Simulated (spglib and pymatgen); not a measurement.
Space group P321 (No. 150); a = 8.919 Å, b = 8.919 Å, c = 4.720 Å, α = 90.00°, β = 90.00°, γ = 120.00°

```tsv
atom	site	symmetry	x	y	z
Li	1a	32.	0.0000	0.0000	0.0000
Li	2d	3..	0.3333	0.6667	0.4933
Ti	3f	.2.	0.6855	0.6855	0.5000
Mn	3e	.2.	0.0000	0.6477	0.0000
F	6g	1	0.2194	0.1081	0.2438
F	6g	1	0.2198	0.4400	0.2692
F	6g	1	0.5347	0.1068	0.2762
```

### Question
How many optical modes are there at Γ, of which symmetry, and which show in IR and Raman spectra?

### Answer
Point group 32, 27 atoms in the primitive cell, 81 modes. Γ = 12A1 + 15A2 + 27E. Acoustic: A2 + E. IR active: 14A2 + 26E. Raman active: 12A1 + 26E. Silent: none. (Labels as in phonopy's character tables, standard setting.)

Coordinates from mp-17467 of the Materials Project (computed, not measured). Analysis: spglib and pymatgen, 0.01 Å.
